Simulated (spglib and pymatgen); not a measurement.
```
CELL_PARAMETERS angstrom
      0.00000     7.43771    12.84334
      3.13089     0.00000    12.84334
      3.13089     7.43771     0.00000
ATOMIC_POSITIONS crystal
  Cs 0.18007 0.18007 0.81993
  Cs 0.81993 0.81993 0.18007
  Cs 0.06993 0.06993 0.43007
  Cs 0.43007 0.43007 0.06993
  Sn 0.25000 0.25000 0.25000
  Sn 0.00000 0.00000 0.00000
  S  0.05347 0.83117 0.75135
  S  0.83117 0.05347 0.36401
  S  0.36401 0.75135 0.83117
  S  0.75135 0.36401 0.05347
  S  0.19653 0.41883 0.49865
  S  0.41883 0.19653 0.88599
  S  0.88599 0.49865 0.41883
  S  0.49865 0.88599 0.19653
  Au 0.43867 0.43867 0.56133
  Au 0.56133 0.56133 0.43867
  Au 0.81133 0.81133 0.68867
  Au 0.68867 0.68867 0.81133
```

### Question
Give the reciprocal lattice vectors (with 2π) and the volume of the Brillouin zone.

### Answer
rows in 1/Å:
```
-1.0034   0.4224   0.2446
 1.0034  -0.4224   0.2446
 1.0034   0.4224  -0.2446
```

Zone volume 0.4147 Å⁻³.

### Question
How many irreducible k-points remain of a Γ-centred 8×8×8 mesh, with time reversal?

### Answer
95 of 512.

Coordinates from mp-561641 of the Materials Project (computed, not measured). Analysis: spglib and pymatgen, 0.01 Å.
